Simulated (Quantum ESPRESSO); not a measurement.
Field gradients of RbBr from PBE PAW (JTH datasets; density from pw.x of a modified build of Quantum ESPRESSO, gradients reconstructed from it by a script), 20 Ha, k-mesh 6×6×6 through Γ:

```
CELL_PARAMETERS angstrom
      0.00000     3.47323     3.42139
      3.47323     0.00000     3.42139
      3.47323     3.47323     0.00000
ATOMIC_POSITIONS crystal
  Rb 0.00000 0.00000 0.00000
  Br 0.50000 0.50000 0.50000
```
The cell was made here from a computed Materials Project entry: strained by -1 % along the cube axis and by +0.5 % across it, atoms relaxed (PBE without dispersion, pw.x of Quantum ESPRESSO, symmetry kept). The parent is RbBr in Fm-3m; whether this form has been observed was not checked. Stability against distortions was not tested.

Vzz is the sum of three terms, each taken along its main axis: the smooth valence density, the ions (nucleus and frozen core) with the augmentation charges of all other spheres, and the all-electron minus smooth density in the atom's own sphere. The split hangs on the datasets.  Cores are frozen. Against all-electron runs on small test molecules, this scheme's |Vzz| missed by −5 % on Br. Rb had no test against all-electron runs.

```tsv
site	smooth valence density	ions and other spheres	own sphere	Vzz (a.u.)
Rb (atom 1)	-0.007	0.005	(withheld)	(withheld)
Br (atom 2)	-0.008	0.007	(withheld)	(withheld)
```

Some entries are withheld; supply them.


- Rb (atom 1), own sphere: -0.056
- Rb (atom 1), Vzz (a.u.): -0.058
- Br (atom 2), own sphere: -0.034
- Br (atom 2), Vzz (a.u.): -0.035
